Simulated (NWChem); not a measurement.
Species: C$_{3}$H$_{5}$ClO; SMILES C=C(OC)Cl

```xyz
10

C     -1.7423    -0.8946     0.0029
C     -0.5937    -0.2168    -0.0016
Cl     0.9548    -1.0789    -0.0036
O     -0.5523     1.1310    -0.0069
C      0.6786     1.8502     0.0033
H     -2.6783    -0.3476     0.0044
H     -1.7559    -1.9751     0.0045
H      0.3892     2.9023    -0.0013
H      1.2796     1.6303    -0.8849
H      1.2630     1.6337     0.9034
```
Atoms are numbered in this order, from 1.

This is a stationary point of B3LYP/6-31G* (spherical d) (NWChem), point group C1. B3LYP is NWChem's, with the RPA form of VWN correlation.

Q: Is it a minimum? If not, what does it relax to?

A: No. It has an imaginary frequency of 105i cm⁻¹. Following that mode (on a finer grid) lowers the energy by 1.5 kcal/mol and ends, with real frequencies alone, at point group C1:
```xyz
10

C     -1.6495    -0.8020    -0.2099
C     -0.5345    -0.2104     0.2125
Cl     0.9306    -1.1705     0.5508
O     -0.4422     1.1005     0.4936
C      0.5885     1.8465    -0.1668
H     -2.5223    -0.1934    -0.4190
H     -1.7121    -1.8759    -0.3245
H      0.4554     2.8804     0.1541
H      0.4787     1.7754    -1.2554
H      1.5803     1.4903     0.1288
```
